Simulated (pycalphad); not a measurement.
An equivalent pycalphad script:

```python
from pycalphad import Database, equilibrium, calculate, variables as v
import numpy as np
db = Database('COST507.tdb')
comps = ['MN', 'AL', 'VA']
phases = ['AL11MN4', 'AL12MN', 'AL4MN', 'AL6MN', 'AL8MN5_D810', 'BCC_A2', 'CBCC_A12', 'CUB_A13', 'FCC_A1', 'HCP_A3', 'LIQUID']
eq = equilibrium(db, comps, phases, {v.X('AL'): 0.298, v.T: np.arange(2200, 499, -75), v.P: 101325, v.N: 1}, output=['HM', 'SM'])
```

CALPHAD calculation (pycalphad, COST 507 light-alloy database (1999)), 1 atm. The database dates from 1999; later assessments differ in places, in temperatures and in the compounds included. Phase fractions are per mole of atoms. Diffusion is slow at the low end, where real alloys seldom reach equilibrium.

Results at three of the temperatures:

```
T = 2125.00 K, P = 101325 Pa, N = 1 mol of atoms
G = -164436 J/mol, H = 71157 J/mol, S = 110.87 J/(mol K)  (SER reference)
chemical potentials (J/mol): Mn -164002, Al -165458
phase             fraction      x(Mn)      x(Al)
LIQUID              1.0000     0.7020     0.2980
```

```
T = 1225.00 K, P = 101325 Pa, N = 1 mol of atoms
G = -78250 J/mol, H = 10275 J/mol, S = 72.27 J/(mol K)  (SER reference)
chemical potentials (J/mol): Mn -72788, Al -91116
phase             fraction      x(Mn)      x(Al)
CUB_A13             1.0000     0.7020     0.2980
```

```
T = 1075.00 K, P = 101325 Pa, N = 1 mol of atoms
G = -67760 J/mol, H = 4822 J/mol, S = 67.52 J/(mol K)  (SER reference)
chemical potentials (J/mol): Mn -61396, Al -82753
phase             fraction      x(Mn)      x(Al)
CUB_A13             1.0000     0.7020     0.2980
```

Changes of the phase set, refined by bisection:

| T (K) | phases above | phases below |
|---|---|---|
| 1564.7 | liquid | bcc + liquid |
| 1553.5 | bcc + liquid | bcc |
| 1269.1 | bcc | bcc + β-Mn |
| 1263.6 | bcc + β-Mn | β-Mn |

CUB_A13 is β-Mn. The hcp model here describes the intermediate ε phase of Al-Mn.
